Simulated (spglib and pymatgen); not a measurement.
**Ca2Bi structure problem**

```
Ca2Bi
1.0
   -2.42553     2.42553     8.50766
    2.42553    -2.42553     8.50766
    2.42553     2.42553    -8.50766
Ca Bi
4 2
Direct
  0.67420   0.67420   0.00000
  0.32580   0.32580   0.00000
  0.00000   0.50000   0.50000
  0.50000   0.00000   0.50000
  0.13625   0.13625   0.00000
  0.86375   0.86375   0.00000
```

### Question
Give the reciprocal lattice vectors (with 2π) and the volume of the Brillouin zone.

### Answer
rows in 1/Å:
```
0.0000  1.2952  0.3693
1.2952  0.0000  0.3693
1.2952  1.2952  0.0000
```

Zone volume 1.239 Å⁻³.

### Question
How many irreducible k-points remain of a Γ-centred 14×14×14 mesh, with time reversal?

### Answer
244 of 2744.

Structure: Materials Project mp-569535, relaxed with DFT. Worked out with spglib and pymatgen to 0.01 Å.
